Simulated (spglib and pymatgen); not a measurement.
Consider the following.

```xyz
32
Lattice="11.0679 0.0000 0.0000 0.0000 8.0107 0.0000 0.0000 0.0000 4.8650" Properties=species:S:1:pos:R:3 pbc="T T T"
Mg     4.1228     1.3081     2.4675
Mg     6.9451     6.7025     0.0350
Mg     1.4112     5.3135     0.0350
Mg     9.6568     2.6972     2.4675
Mg     6.8809     3.2171     0.0024
Mg     4.1870     4.7936     2.4349
Mg     9.7210     7.2224     2.4349
Mg     1.3470     0.7883     0.0024
P      9.2273     0.9653     4.6358
P      1.8406     7.0454     2.2033
P      7.3746     4.9706     2.2033
P      3.6934     3.0401     4.6358
Cl     0.6873     3.0280     1.2532
Cl    10.3806     4.9826     3.6857
Cl     4.8467     7.0334     3.6857
Cl     6.2213     0.9773     1.2532
O      8.0752     3.6865     1.6896
O      2.9928     4.3242     4.1221
O      8.5267     7.6919     4.1221
O      2.5412     0.3188     1.6896
O      8.1139     6.2347     1.6925
O      2.9540     1.7760     4.1250
O      8.4880     2.2294     4.1250
O      2.5799     5.7813     1.6925
O      7.2141     4.9634     3.7397
O      3.8539     3.0473     1.3072
O      9.3878     0.9581     1.3072
O      1.6801     7.0526     3.7397
O     10.6020     0.9861     3.8764
O      0.4660     7.0246     1.4439
O      5.9999     4.9915     1.4439
O      5.0680     3.0192     3.8764
```

**Question.** Reduce this cell to its standard setting and name the space group.

**Answer.** Orthorhombic, point group mm2, Pearson symbol oP32; the primitive cell holds 32 atoms. Sites, in one of the equivalent choices of origin:

Space group Pna2₁ (No. 33); a = 11.0679 Å, b = 8.0107 Å, c = 4.8650 Å, α = 90.00°, β = 90.00°, γ = 90.00°

```csv
atom,site,symmetry,x,y,z
Mg,4a,1,0.1275,0.6633,0.0072
Mg,4a,1,0.1217,0.0984,0.0005
P,4a,1,0.1663,0.8795,0.4529
Cl,4a,1,0.0621,0.3780,0.2576
O,4a,1,0.2296,0.0398,0.3473
O,4a,1,0.2331,0.7217,0.3479
O,4a,1,0.3482,0.3804,0.2687
O,4a,1,0.0421,0.8769,0.2968
```

Coordinates from mp-555396 of the Materials Project (computed, not measured). Analysis: spglib and pymatgen, 0.01 Å.
